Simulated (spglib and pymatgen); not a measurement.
Y3Te3N structure problem

Y$_{3}$Te$_{3}$N: monoclinic, a = 8.1279 Å, b = 11.9811 Å, c = 8.6592 Å, α = 90.00°, β = 108.65°, γ = 90.00°.

**Question.** Give the spacings of the planes (-1 2 2) and (-2 1 3) and the angle between them.

**Answer.** d(-1 2 2) = 3.452 Å, d(-2 1 3) = 2.605 Å, angle between normals 24.3°; both lie in the zone [4 -1 3].

**Question.** Give the spacings of the planes (1 -2 2) and (1 3 -2) and the angle between them.

**Answer.** d(1 -2 2) = 2.835 Å, d(1 3 -2) = 2.902 Å, angle between normals 134.0°; both lie in the zone [-2 4 5].

**Question.** Compute d for (122) and (-1 -2 3) and their interplanar angle.

**Answer.** d(122) = 2.835 Å, d(-1 -2 3) = 2.599 Å, angle between normals 68.6°; both lie in the zone [2 -1 0].

Structure: Materials Project mp-1193658, relaxed with DFT. Analysis: spglib and pymatgen, 0.01 Å.
